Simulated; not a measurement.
composition TiAl, cell Ti24Al24, first heated far above this temperature, then brought to it [in the run: it was liquid; mean temperature 2159 K (target 2160 K)]; MD at a mean temperature of 2159 K and a mean pressure of -1.9 GPa, 6.0 ps sampled (in preparation the cell's shape was held), k-points: one point, (1/4, 1/4, 1/4), no spin polarisation or spin-orbit coupling.

Prepared by CHGNet MD, then a few hundred DFT steps. The atoms began on random sites, so units and networks may differ from a laboratory melt's. Atoms moved only 3.3 Å² (mean square) in the hot stage, so mixing may be incomplete. The cell wasn't fully relaxed to the target pressure: the run's mean is -1.9 GPa. On the run's last frame a denser k-mesh moved the forces by 0.035 eV/Å rms, the static pressure by 0.02 GPa and the free energy by 1 meV/atom, which is about how far such values are converged. Warnings of the run: stress scf threshold loose, symmetry auto disabled.

Task: Estimate the coordination of Al (bonds up to Al-Al 3.86, Al-Ti 3.94 Å); Al-Al-Ti angle; density; Ti-Ti-Ti angle; first peak of g(Al-Ti) that PBE returns for this input.

Result: 
- coordination of Al (bonds up to Al-Al 3.86, Al-Ti 3.94 Å) = 11.8 (12-fold 34 %, 11-fold 26 %, 13-fold 21 %)
- Al-Al-Ti angle = mean 95°, spread 35°, most frequent near 56°
- density = 3.11 g/cm³
- Ti-Ti-Ti angle = mean 96°, spread 35°, most frequent near 56°
- first peak of g(Al-Ti) = 2.78 Å, height 2.8
